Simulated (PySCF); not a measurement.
CH6O2Si, SMILES CO[SiH2]O. Atoms are numbered in the order given.

```xyz
10

Si     0.4338    -0.4810    -0.3795
O      1.9447    -0.1897     0.2320
O     -0.6074     0.6742     0.2069
C     -2.0101     0.5824     0.2633
H     -0.1081    -1.8151     0.0285
H      0.5906    -0.4107    -1.8539
H      2.0209    -0.1139     1.1907
H     -2.4726     0.7740    -0.7228
H     -2.3514    -0.4113     0.6122
H     -2.3901     1.3398     0.9673
```

Geometry: B3LYP-D3(BJ)/def2-SVP. Other conformers were not sampled.

Calculation: TDA-M06-2X/def2-SVPD (PySCF).

Vertical excitations. 

**Question.** Estimate the UV-visible absorptions. (Estimate from the structure and the level; the computed values follow.)

**Answer.** 
```
state  energy (eV)  λ (nm)      f                                                                  main pairs
-----  -----------  ------  -----  --------------------------------------------------------------------------
S1            7.55     164  0.005                                            HOMO→LUMO 62 %, HOMO→LUMO+1 17 %
S2            7.71     161  0.011        HOMO→LUMO+1 53 %, HOMO→LUMO+2 16 %, HOMO→LUMO 14 %, HOMO→LUMO+3 12 %
S3            8.35     148  0.025        HOMO−2→LUMO 33 %, HOMO−1→LUMO 27 %, HOMO−3→LUMO 7 %, HOMO→LUMO+2 6 %
S4            8.45     147  0.032        HOMO→LUMO+2 41 %, HOMO→LUMO+1 14 %, HOMO→LUMO+3 9 %, HOMO−1→LUMO 9 %
S5            8.56     145  0.025                                                          HOMO−1→LUMO+1 59 %
S6            8.73     142  0.049     HOMO−1→LUMO 34 %, HOMO−2→LUMO 23 %, HOMO−1→LUMO+1 14 %, HOMO−3→LUMO 9 %
S7            8.86     140  0.022                       HOMO−2→LUMO+1 55 %, HOMO→LUMO+3 15 %, HOMO→LUMO+2 8 %
S8            8.98     138  0.064                        HOMO−3→LUMO 42 %, HOMO−2→LUMO 17 %, HOMO→LUMO+4 16 %
S9            9.08     137  0.020    HOMO→LUMO+3 37 %, HOMO−2→LUMO+2 11 %, HOMO−2→LUMO+3 8 %, HOMO→LUMO+2 8 %
S10           9.29     134  0.078                                          HOMO→LUMO+4 54 %, HOMO−3→LUMO 12 %
T1            7.30     170      0                          HOMO→LUMO 42 %, HOMO→LUMO+1 27 %, HOMO→LUMO+4 10 %
T2            7.47     166      0        HOMO→LUMO+1 26 %, HOMO→LUMO+2 26 %, HOMO→LUMO 22 %, HOMO→LUMO+3 15 %
T3            8.05     154      0      HOMO−2→LUMO 24 %, HOMO−1→LUMO 23 %, HOMO−1→LUMO+1 9 %, HOMO−3→LUMO 8 %
T4            8.27     150      0  HOMO−1→LUMO+1 35 %, HOMO−1→LUMO+2 17 %, HOMO−1→LUMO 9 %, HOMO−1→LUMO+3 8 %
```
Triplets are in the Tamm–Dancoff approximation.
